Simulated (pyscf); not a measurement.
F–C≡C–F + H• → HF + •C≡C–F (atom transfer; doublet surface; C–F broken, F–H formed). Structures and frequencies: ωB97X-D3(BJ)/def2-SVP in PySCF. Correlated levels are frozen-core, on RHF or UHF. ΔMP2 is the change of the MP2 total energy from the triple- to the quadruple-zeta basis. Energies in kJ/mol from the separated reactants.

| level | barrier | reaction energy |
|---|---|---|
| PBE/def2-TZVP | 123.4 | -27.3 |
| PBE0-D3(BJ)/def2-TZVP | 157.0 | -27.4 |
| M06-2X/def2-TZVP | 175.2 | -25.8 |
| HF/def2-TZVP | 255.5 | -60.1 |
| CCSD/def2-TZVPP | 181.5 | -61.8 |
| CCSD(T)/def2-TZVPP | (withheld) | -56.8 |
| CCSD(T)/def2-TZVPP + ΔMP2(QZVPP) | (withheld) | (withheld) |

Fill in the missing entries.


- CCSD(T)/def2-TZVPP, barrier: 171.6
- CCSD(T)/def2-TZVPP + ΔMP2(QZVPP), barrier: 171.6
- CCSD(T)/def2-TZVPP + ΔMP2(QZVPP), reaction energy: -56.9

On the product side the descent ends in a complex (not fully relaxed), 17.6 kJ/mol under the separated species and 232.7 kJ/mol under the saddle at ωB97X-D3(BJ)/def2-TZVP. This is the saddle that the search found; another between the same sides may lie lower. The angle at the transferred F is 156°. The CCSD(T) − MP2 part came from the unnamed code, without density fitting, on the same reference. A UHF reference is spin-contaminated (<S²> up to 1.01), which harms MP2 most.
